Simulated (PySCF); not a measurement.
Gas-phase reaction: 3 GeCl2 + 2 GeH4 = 2 GeCl3 + Ge3H8

Computed with PySCF and rigid-rotor harmonic-oscillator thermochemistry at 1 bar. † marks an energy on the PBE0/def2-TZVP geometry and frequencies. MP2 freezes the core. Open shells (unrestricted): GeCl3 (multiplicity 2); the rest are closed-shell singlets. Ge: all electrons, no relativistic terms. GeCl3: computed as isolated molecules; such fragments, hydroxides, amides, oligomers or adducts are transient or little studied in the gas. MP2 isn't extrapolated to the basis-set limit.

PBE/def2-TZVP† gives ΔH°(298 K) = 61 kJ.

Problem. What do r2SCAN/def2-TZVP†, MP2/def2-SVP†, MP2/def2-TZVPP† give?

Solution. r2SCAN/def2-TZVP†: 6 kJ; MP2/def2-SVP†: 0 kJ; MP2/def2-TZVPP†: -2 kJ. For scale, ΔH°(298 K) is 61 kJ at this level, 61 kJ at ωB97M-V/def2-TZVP†, and runs from -2 to 143 kJ over the 18 levels computed.
